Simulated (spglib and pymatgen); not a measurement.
## PmNd3: a form to analyse

Consider the following.

```
PmNd3
1.0
    5.19951     0.00000     0.00000
    0.00000     5.19951     0.00000
    0.00000     0.00000     5.19951
Pm Nd
1 3
Cartesian
  0.00000   0.00000   0.00000
  0.00000   2.59976   2.59976
  2.59976   0.00000   2.59976
  2.59976   2.59976   0.00000
```

Problem. Find the space group, the conventional cell and the occupied Wyckoff positions.

Solution. Cubic, point group m-3m, Pearson symbol cP4, Cu3Au type structure; the primitive cell holds 4 atoms. Sites, in one of the equivalent choices of origin:

Space group Pm-3m (No. 221); a = b = c = 5.1995 Å, α = β = γ = 90.00°

```tsv
atom	site	symmetry	x	y	z
Pm	1a	m-3m	0.0000	0.0000	0.0000
Nd	3c	4/mm.m	0.0000	0.5000	0.5000
```

Structure: Materials Project mp-1186243, relaxed with DFT. Worked out with spglib and pymatgen to 0.01 Å.
